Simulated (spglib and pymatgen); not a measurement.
An unreduced description of a crystal follows.

```
CELL_PARAMETERS angstrom
    -13.55227    -1.95604    -2.46409
      1.39694     4.43049     5.46624
     -5.55434     6.55296    -1.99050
ATOMIC_POSITIONS crystal
  Cs 0.61849 0.74299 0.80664
  Cs 0.11849 0.58339 0.95744
  O  0.30159 0.23889 0.87114
  O  0.20369 0.84609 0.45274
  O  0.61179 0.13149 0.25094
  O  0.12369 0.84379 0.21644
  O  0.85259 0.60219 0.19944
  O  0.98389 0.28599 0.44984
  O  0.21739 0.35269 0.66584
  O  0.62369 0.49299 0.53724
  O  0.48389 0.77119 0.58344
  O  0.71739 0.17149 0.90044
  O  0.50789 0.76269 0.23324
  O  0.00789 0.34249 0.75204
  O  0.90009 0.61809 0.88114
  O  0.65529 0.17709 0.48264
  O  0.97089 0.97529 0.91784
  O  0.70369 0.65069 0.14094
  O  0.91729 0.86719 0.56544
  O  0.41729 0.05679 0.60104
  O  0.80159 0.45369 0.52674
  O  0.11179 0.18149 0.52654
  O  0.47089 0.05589 0.14144
  O  0.40009 0.27149 0.31974
  O  0.35259 0.19239 0.09644
  O  0.15529 0.22289 0.20784
  P  0.84649 0.70139 0.02984
  P  0.52759 0.01579 0.49604
  P  0.72899 0.43989 0.45124
  P  0.22899 0.10749 0.09184
  P  0.34649 0.08099 0.27824
  P  0.02759 0.12879 0.44984
  P  0.08139 0.23059 0.71274
  P  0.58139 0.02159 0.12554
  Pr 0.45499 0.45129 0.49314
  Pr 0.95499 0.54809 0.59794
```

**Question.** Determine the space group and list the independent atoms.

**Answer.** Monoclinic, point group 2, Pearson symbol mP36; the primitive cell holds 36 atoms. Sites, in one of the equivalent choices of origin:

Space group P2₁ (No. 4); a = 7.1736 Å, b = 9.2268 Å, c = 8.8178 Å, α = 90.00°, β = 99.46°, γ = 90.00°

```tsv
atom	site	symmetry	x	y	z
Cs	2a	1	0.3298	0.1679	0.8254
Pr	2a	1	0.2016	0.0044	0.3024
P	2a	1	0.6455	0.1308	0.5436
P	2a	1	0.0602	0.3959	0.3742
P	2a	1	0.6935	0.0770	0.2269
P	2a	1	0.9162	0.2784	0.0703
O	2a	1	0.1523	0.2531	0.4059
O	2a	1	0.2097	0.5203	0.3618
O	2a	1	0.7250	0.1612	0.3878
O	2a	1	0.4601	0.0573	0.5094
O	2a	1	0.4926	0.0333	0.1832
O	2a	1	0.9549	0.4020	0.1985
O	2a	1	0.0746	0.1731	0.0896
O	2a	1	0.1426	0.8510	0.0778
O	2a	1	0.0767	0.9495	0.5307
O	2a	1	0.7271	0.2047	0.1126
O	2a	1	0.3406	0.7668	0.3673
O	2a	1	0.1552	0.4667	0.7678
```

Structure: Materials Project mp-17770, relaxed with DFT. Analysis: spglib and pymatgen, 0.01 Å.
